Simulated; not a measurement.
Molecule: BiCl$_{2}$, charge -1, multiplicity 1. SMILES of the parent species: [Bi]([Cl])[Cl]
Structure (B3LYP-D3(BJ)/def2-TZVP minimum search):
```xyz
3

Bi     0.1892     0.1171    -0.4217
Cl     0.6190    -1.9664     1.0475
Cl    -1.5426     1.3945     1.0113
```
Charge -1, spin multiplicity 1.

Computed values are from the program. Correlated levels leave the core frozen unless marked. No spin-orbit coupling. Frozen are the shells of the preceding noble gas and the d and f shells that filled before the atom's block. In def2 rows, elements after Kr have scalar-relativistic effective core potentials. Basis-set limits of correlation are two-point, X^-3; Hartree-Fock from the larger set. The bracket is a focal-point correction in the basis named.

The Hartree-Fock reference is unstable (checked in the largest basis), which strains HF and MP2. 

**Question.** What is the highest harmonic wavenumber at B3LYP-D3(BJ)/def2-TZVP?

**Answer.** 266 cm⁻¹.

**Question.** What is the zero-point energy at B3LYP-D3(BJ)/def2-TZVP, harmonic?

**Answer.** 0.8 kcal/mol.

**Question.** What is the T1 diagnostic at CCSD/def2-QZVPP?

**Answer.** 0.010.

**Question.** What is the total energy at RI-MP2/CBS(def2-TZVPPD,def2-QZVPPD)+[CCSD(T)-MP2]/def2-TZVPPD?

**Answer.** -1133.3756 Eh.

**Question.** What is the entropy, 298 K, 1 atm at B3LYP-D3(BJ)/def2-TZVP?

**Answer.** 76.8 cal/(mol K), RRHO.
